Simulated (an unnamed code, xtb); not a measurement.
One start, two levels: [Al(Me)2(OH2)]+, reference geometry (rough xTB geometry).

```xyz
12

Al     0.1771     0.2129    -0.0744
C     -0.4444     0.7013    -1.8748
H      0.3828     1.0675    -2.4931
H     -1.1864     1.5099    -1.8483
H     -0.9020    -0.1420    -2.4091
C      1.2601     0.2565     1.5685
H      1.9721    -0.5799     1.6153
H      0.6494     0.2114     2.4787
H      1.8582     1.1723     1.6291
O     -1.0260    -1.1878     0.3733
H     -1.7007    -1.5831    -0.1973
H     -1.0402    -1.6389     1.2319
```
Charge +1, spin multiplicity 1.

With GFN2-xTB in xtb 6.7.1 the first stationary point (minimum) lies 0.45 kcal/mol below the start; the intended bonds are there, in a shape that is T-shaped, trans C/C; point group C2v.

**Question.** What does B3LYP (VWN5)/def2-TZVP, restricted as run in the unnamed code give from the same start?

**Answer.** The same connectivity: the first stationary point (minimum) lies 2.30 kcal/mol below the start; the intended bonds are there, in a shape that is planar with angles of 106°, 106° and 147°; point group C2v.
Distances (Å): Al1–C2 1.922, Al1–C6 1.922, Al1–O10 1.918, C2–H3 1.092, C2–H4 1.094, C2–H5 1.094, C6–H7 1.094, C6–H8 1.094, C6–H9 1.092, O10–H11 0.971, O10–H12 0.971; angles (°): C2–Al1–C6 147.3, C2–Al1–O10 106.4, C6–Al1–O10 106.4, Al1–C2–H3 110.5, Al1–C2–H4 111.8, Al1–C2–H5 111.8, H3–C2–H4 107.5, H3–C2–H5 107.5, H4–C2–H5 107.6, Al1–C6–H7 111.8, Al1–C6–H8 111.8, Al1–C6–H9 110.5, H7–C6–H8 107.6, H7–C6–H9 107.5 (the first ones only).  Bonds are judged by distance (1.2 times the sum of covalent radii, 1.32 for bridging hydrogen, 1.5 where pieces are held stiffly; atoms across a flat four-ring of two O, N, S or halogen bridges, and doubly bridged s-block atoms, are not joined).
